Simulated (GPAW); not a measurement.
# Fe3 Cr3 Fe3 001: which magnetic order is lowest, part 2 of 2

Does Fe3 Cr3 Fe3 001 prefer parallel or opposed moments, or none?

GPAW 26.7.0; PBE; plane waves with GPAW's PAW setups, scalar-relativistic.

So far. Step 2 (Run 1 (ferro ++++++)): After 81 cycles the largest moment stands at 2.93 μB.

**3. Order 2, typed as antiferro +++---**

An opposed order shows whether the pairs that it reverses prefer unlike signs.

The input, order2.py:

```python
import json
import numpy as np
from ase import Atoms
from ase.parallel import paropen, parprint
from gpaw import GPAW

atoms = Atoms(['Fe', 'Fe', 'Fe', 'Cr', 'Cr', 'Cr', 'Fe', 'Fe', 'Fe'],
    cell=[[2.884, 0.0, 0.0],
         [0.0, 2.884, 0.0],
         [0.0, 0.0, 23.4218]],
    scaled_positions=[[0.0, 0.0, 0.256172],
         [0.5, 0.5, 0.316744],
         [0.0, 0.0, 0.377316],
         [0.5, 0.5, 0.438401],
         [0.0, 0.0, 0.5],
         [0.5, 0.5, 0.561599],
         [0.0, 0.0, 0.622684],
         [0.5, 0.5, 0.683256],
         [0.0, 0.0, 0.743828]],
    pbc=True,
    magmoms=[2.6, 2.6, 2.6, 0.0, 0.0, 0.0, -2.6, -2.6, -2.6])
atoms.calc = GPAW(mode={'name': 'pw', 'ecut': 450},
    xc='PBE',
    kpts={'size': (20, 20, 1), 'gamma': True},
    occupations={'name': 'fermi-dirac', 'width': 0.05},
    convergence={'density': 1e-05, 'energy': 1e-05},
    maxiter=250,
    mixer={'name': 'pulay', 'beta': 0.03, 'nmaxold': 8, 'weight': 100},
    symmetry={'tolerance': 1e-4},
    txt='order2.txt')
e = atoms.get_potential_energy(force_consistent=True)
res = {'free_energy': e, 'energy_sigma0': atoms.get_potential_energy(), 'fermi_energy': atoms.calc.get_fermi_level()}
res['moments'] = atoms.get_magnetic_moments().tolist()
res['total'] = atoms.get_magnetic_moment()
parprint('site moments (muB):', np.round(res['moments'], 3))
parprint(f"total moment: {res['total']:.3f} muB")
parprint(f'free energy: {e:.6f} eV')
atoms.calc.write('order2.gpw')
with paropen('results.json', 'w') as f:
    json.dump(res, f)
```

Run with:

```
$ OMP_NUM_THREADS=1 mpirun -n 4 gpaw python order2.py > order2.log
```

Numbers of over 12 decimals in the logs are rounded to 6 here.

The program printed:

```text
site moments (muB): [ 2.928  2.422  2.095 -0.273 -0.     0.273 -2.095 -2.422 -2.928]
total moment: 0.000 muB
free energy: -79.068661 eV

--- order2.txt ---
Input parameters:
  mode=PW(ecut=450),
  convergence={'density': 1e-05, 'energy': 1e-05},
  kpts=MonkhorstPack(size=(20, 20, 1), gamma=True),
  maxiter=250,
  mixer=Pulay(name='pulay', nmaxold=8, beta=0.03, weight=100, sigma=0.015, g_ss=None),
  occupations=Occupations(name='fermi-dirac', width=0.05),
  symmetry=Symmetry(tolerance=0.0001),
  xc=XC(name='PBE')

Diagonalizing LCAO Hamiltonian
Converting LCAO to pw mode
   .------.
  /|      |
 * |      |
 | |      |
 | |      |
 | |      |
 | |      |
 | |      |
 | |      |
 Fe|      |
 | |  Fe  |
 | |      |
 | |      |
 Fe|      |
 | |  Cr  |
 | |      |
 | |      |
 Cr|  Cr  |
 | |      |
 | |      |
 Fe|      |
 | |  Fe  |
 | |      |
 | |      |
 Fe|      |
 | |      |
 | |      |
 | |      |
 | |      |
 | .------.
 |/      /
 *------*

Atoms  # Å, Bohr magnetons
|   | symbol |        x |        y |         z |    initial magnetic moments |
|---|--------|----------|----------|-----------|-----------------------------|
| 0 |     Fe | 0.000000 | 0.000000 |  6.000009 | ( 0.0000,  0.0000,  2.6000) |
| 1 |     Fe | 1.442000 | 1.442000 |  7.418715 | ( 0.0000,  0.0000,  2.6000) |
| 2 |     Fe | 0.000000 | 0.000000 |  8.837420 | ( 0.0000,  0.0000,  2.6000) |
| 3 |     Cr | 1.442000 | 1.442000 | 10.268141 | ( 0.0000,  0.0000,  0.0000) |
| 4 |     Cr | 0.000000 | 0.000000 | 11.710900 | ( 0.0000,  0.0000,  0.0000) |
| 5 |     Cr | 1.442000 | 1.442000 | 13.153659 | ( 0.0000,  0.0000,  0.0000) |
| 6 |     Fe | 0.000000 | 0.000000 | 14.584380 | ( 0.0000,  0.0000, -2.6000) |
| 7 |     Fe | 1.442000 | 1.442000 | 16.003085 | ( 0.0000,  0.0000, -2.6000) |
| 8 |     Fe | 0.000000 | 0.000000 | 17.421791 | ( 0.0000,  0.0000, -2.6000) |

Unit cell  # Å
| periodic |        x |        y |         z |   lengths |    angles |
|----------|----------|----------|-----------|-----------|-----------|
|      yes | 2.884000 | 0.000000 |  0.000000 |  2.884000 | 90.000000 |
|      yes | 0.000000 | 2.884000 |  0.000000 |  2.884000 | 90.000000 |
|      yes | 0.000000 | 0.000000 | 23.421800 | 23.421800 | 90.000000 |

Number of symmetries: 8

BZ-sampling:
  Number of BZ points: 400
  Number of IBZ points: 66

  Monkhorst-Pack size: [20, 20, 1]
  Monkhorst-Pack shift: [0.025, 0.025, 0.0]

Plane wave coefficients: 4264
Cutoff: 450.000000 eV

Spin-components: 2 (collinear spins)
Bands:           44
Projectors:      54
Spin-degeneracy: 1
Datatype:        complex128

Parallelization:
  kpt:    4
  domain: 1
  band:   1

Density:
  Valence electrons: 66.0
  Components: 2
  Grid points: [ 15  15 120]
  Charge: 0.0  # |e|

Potential:
  Grid points: [ 15  15 120]

[... setups left out ...]
Reference energy: -293463.859949  # eV

eigensolver:
  PPCG
  Converge bands: occupied
  niter=2

density mixing:
  Pulay-Mixer
  Linear mixing parameters: 0.03
  Old densities: 8
  Fourier metric: weight=100, sigma=0.015

occupation numbers:
  Fermi-Dirac:
    width: 0.0500  # eV

poisson solver:
  ecut: 3600.000000  # eV

xc functional:
  name: PBE with 2 nearest neighbor stencil

convergence criteria:
- Maximum integral of absolute [dens]ity change: 1e-05 electrons / valence electron
- Maximum [total energy] change in last 3 cyles: 1e-05 eV / valence electron
- Maximum integral of absolute [eigenst]ate change: 4e-08 eV^2 / valence electron
maximum number of iterations: 250

SCF iterations
|iter     |      energy | eigst |  dens |  magmom |
|---------|-------------|-------|-------|---------|
|iter:   1|       0s |  -92.878584 | +0.55 |       |  +0.0000|
|iter:   2|       9s |  -85.951659 | -0.15 | -0.49 |  -0.0000|
|iter:   3|      19s |  -84.379311 | -0.70 | -0.66 |  +0.0000|
|iter:   4|      28s |  -82.841941 | -1.34 | -0.70 |  -0.0000|
|iter:   5|      38s |  -80.903074 | -1.00 | -0.79 |  +0.0000|
|iter:   6|      48s |  -79.356578 | -1.10 | -0.86 |  -0.0000|
|iter:   7|      57s |  -79.001867 | -0.62 | -1.02 |  +0.0000|
|iter:   8|      67s |  -79.140806 | -1.81 | -1.10 |  +0.0000|
|iter:   9|      76s |  -78.824024 | -2.18 | -1.06 |  +0.0000|
|iter:  10|      86s |  -78.834892 | -1.36 | -1.19 |  -0.0001|
[... 73 iterations left out ...]
|iter:  84|     733s |  -79.019343c| -8.05c| -4.58 |  +0.0000|
|iter:  85|     738s |  -79.019343c| -8.20c| -4.64 |  +0.0000|
|iter:  86|     742s |  -79.019343c| -7.82c| -4.67 |  +0.0000|
|iter:  87|     747s |  -79.019343c| -8.04c| -4.78 |  +0.0000|
|iter:  88|     751s |  -79.019343c| -7.94c| -4.75 |  +0.0000|
|iter:  89|     756s |  -79.019342c| -8.21c| -4.77 |  +0.0000|
|iter:  90|     760s |  -79.019342c| -7.91c| -4.79 |  +0.0000|
|iter:  91|     765s |  -79.019343c| -8.28c| -4.80 |  +0.0000|
|iter:  92|     769s |  -79.019343c| -8.37c| -4.91 |  +0.0000|
|iter:  93|     774s |  -79.019343c| -8.67c| -5.03c|  +0.0000|

Converged in 93 steps
Energy contributions relative to reference atoms: (reference = -293463.859949)

Energy contributions:
  Kinetic:         -16.475867
  Coulomb:           2.970909
  Zero:              1.483486
  External:          0.000000
  Xc:              -66.948553
  Entropy:          -0.098635
  Spinorbit:         0.000000
  ----------------------------
  Free energy:     -79.068661
  Extrapolated:    -79.019343

dipole moment: (-35.312362, -35.312362, -0.000310)  # |e|*Ang

Total magnetic moment: (0.000000, 0.000000, 0.000009)

Local magnetic moments
|        x |        y |         z |
|----------|----------|-----------|
| 0.000000 | 0.000000 |  2.928292 |  # Fe   0
| 0.000000 | 0.000000 |  2.421739 |  # Fe   1
| 0.000000 | 0.000000 |  2.094966 |  # Fe   2
| 0.000000 | 0.000000 | -0.273073 |  # Cr   3
| 0.000000 | 0.000000 | -0.000017 |  # Cr   4
| 0.000000 | 0.000000 |  0.273103 |  # Cr   5
| 0.000000 | 0.000000 | -2.094972 |  # Fe   6
| 0.000000 | 0.000000 | -2.421739 |  # Fe   7
| 0.000000 | 0.000000 | -2.928292 |  # Fe   8

Fermi level: 3.932
Eigenvalues  # (at kpt = [-0.000, -0.000, 0.000])
| band index |      eig [eV] | occ [0-1] |      eig [eV] | occ [0-1] |
|------------|---------------|-----------|---------------|-----------|
|          0 |        -4.002 |     1.000 |        -4.002 |     1.000 |
|        ... |               |           |               |           |
|         27 |         3.179 |     1.000 |         3.179 |     1.000 |
|         28 |         3.339 |     1.000 |         3.339 |     1.000 |
|         29 |         3.404 |     1.000 |         3.404 |     1.000 |
|         30 |         3.404 |     1.000 |         3.404 |     1.000 |
|         31 |         3.434 |     1.000 |         3.434 |     1.000 |
|         32 |         3.760 |     0.969 |         3.760 |     0.969 |
|         33 |         3.760 |     0.969 |         3.760 |     0.969 |
|         34 |         3.895 |     0.677 |         3.895 |     0.677 |
|         35 |         4.223 |     0.003 |         4.223 |     0.003 |
|         36 |         4.265 |     0.001 |         4.265 |     0.001 |
|         37 |         4.265 |     0.001 |         4.265 |     0.001 |
|         38 |         4.319 |     0.000 |         4.319 |     0.000 |
|         39 |         4.457 |     0.000 |         4.457 |     0.000 |
|         40 |         5.049 |     0.000 |         5.049 |     0.000 |
|         41 |         5.050 |     0.000 |         5.050 |     0.000 |
|         42 |         5.128 |     0.000 |         5.128 |     0.000 |
|         43 |         5.128 |     0.000 |         5.128 |     0.000 |

No gap
No difference between direct/indirect transitions
```

Run time: 13 min. Hardware: 4 MPI ranks of Arm Neoverse V1, shared host; peak memory 1.3 GiB; 53 min of CPU time.

Spin moment in the augmentation sphere by atom:

```
atom  spin moment in the augmentation sphere (μB)
 Fe1                                         2.93
 Fe2                                         2.42
 Fe3                                         2.09
 Cr4                                        -0.27
 Cr5                                         0.00
 Cr6                                         0.27
 Fe7                                        -2.09
 Fe8                                        -2.42
 Fe9                                        -2.93
```

This step gave:

```
magnetization : 0 μB
final state   : antiferromagnetic
```

It lies 28.8 meV a seeded atom over the first start, and its largest moment is 2.93 μB against 2.93 μB.

**4. Run 3 (no spin polarisation)**

This run holds no moments, which gives a state to set the others against.

nospin.py is the script of step 3 with these lines changed:

```diff
@@ -19,4 +19,3 @@
          [0.0, 0.0, 0.743828]],
-    pbc=True,
-    magmoms=[2.6, 2.6, 2.6, 0.0, 0.0, 0.0, -2.6, -2.6, -2.6])
+    pbc=True)
 atoms.calc = GPAW(mode={'name': 'pw', 'ecut': 450},
@@ -29,11 +28,7 @@
     symmetry={'tolerance': 1e-4},
-    txt='order2.txt')
+    txt='nospin.txt')
 e = atoms.get_potential_energy(force_consistent=True)
 res = {'free_energy': e, 'energy_sigma0': atoms.get_potential_energy(), 'fermi_energy': atoms.calc.get_fermi_level()}
-res['moments'] = atoms.get_magnetic_moments().tolist()
-res['total'] = atoms.get_magnetic_moment()
-parprint('site moments (muB):', np.round(res['moments'], 3))
-parprint(f"total moment: {res['total']:.3f} muB")
 parprint(f'free energy: {e:.6f} eV')
-atoms.calc.write('order2.gpw')
+atoms.calc.write('nospin.gpw')
 with paropen('results.json', 'w') as f:
```

Run with:

```
$ OMP_NUM_THREADS=1 mpirun -n 4 gpaw python nospin.py > nospin.log
```

The program printed:

```text
free energy: -75.431516 eV

--- nospin.txt ---
Input parameters:
  mode=PW(ecut=450),
  convergence={'density': 1e-05, 'energy': 1e-05},
  kpts=MonkhorstPack(size=(20, 20, 1), gamma=True),
  maxiter=250,
  mixer=Pulay(name='pulay', nmaxold=8, beta=0.03, weight=100, sigma=0.015, g_ss=None),
  occupations=Occupations(name='fermi-dirac', width=0.05),
  symmetry=Symmetry(tolerance=0.0001),
  xc=XC(name='PBE')

[...]
|          0 |        -4.252 |     2.000 |
|        ... |               |           |
|         28 |         3.029 |     2.000 |
|         29 |         3.164 |     2.000 |
|         30 |         3.211 |     1.999 |
|         31 |         3.212 |     1.999 |
[...]
|         40 |         4.099 |     0.000 |
|         41 |         4.167 |     0.000 |
|         42 |         4.167 |     0.000 |
|         43 |         4.245 |     0.000 |

No gap
No difference between direct/indirect transitions

[key lines of the parts left out:]
Free energy:     -75.431516
Converged in 47 steps
dipole moment: (-35.351863, -35.351863, -0.000310)  # |e|*Ang
Fermi level: 3.585
```

Run time: 3.7 min. Hardware: 4 MPI ranks; peak memory 1.1 GiB.

This step gave:

| Property | Result |
| --- | --- |
| final state | non-magnetic (no spin polarisation) |

It lies 635 meV a seeded atom over the first start.

**5. Ranking**

These are free energies at a smearing of 0.05 eV, so its entropy term is in the differences. They are divided by the number of seeded atoms, so that cells of unlike size compare.

Orders:

```
               start        final state  typed order kept  energy over the lowest (meV a seeded atom)  largest site moment (μB)  net moment (μB a primitive cell)  mesh matched  CPU time (s)
        ferro ++++++      ferrimagnetic               yes                                           0                     2.928                             14.07           yes          3301
    antiferro +++---  antiferromagnetic               yes                                        28.8                     2.928                                 0           yes          3167
no spin polarisation       non-magnetic                 -                                         635                         0                                 0           yes         898.1
```

**6. Summary of results**

| Property | Result |
| --- | --- |
| lowest state found | ferrimagnetic (typed ferro ++++++) |
| largest site moment | 2.93 μB |
| next state | antiferromagnetic, 28.8 meV a seeded atom higher |
| energy gained by spin polarisation | 635 meV a seeded atom |

What this shows: The lowest state found is ferrimagnetic, reached from the start ferro ++++++, with moments up to 2.93 μB. The next state costs 29 meV a seeded atom. Only 3 starts are shown; other collinear patterns, canted and longer-period orders are not.

[Logs and program files are shortened in this print: banners, set-up blocks, solver, clock and traceback lines can be left out without a mark of their own.]

[Logs are printed without paths, hosts, clocks, repeated set-up lines and the standing remarks that a program may print on its own settings, such as how far it seeks lower states.]

[Hosts, paths, dates, database ids (printed as entryN), source tags and the programs' standing remarks are cut or masked in the printed files.]

[Where a cell is said to come from a database of computed structures, the database is the Materials Project.]
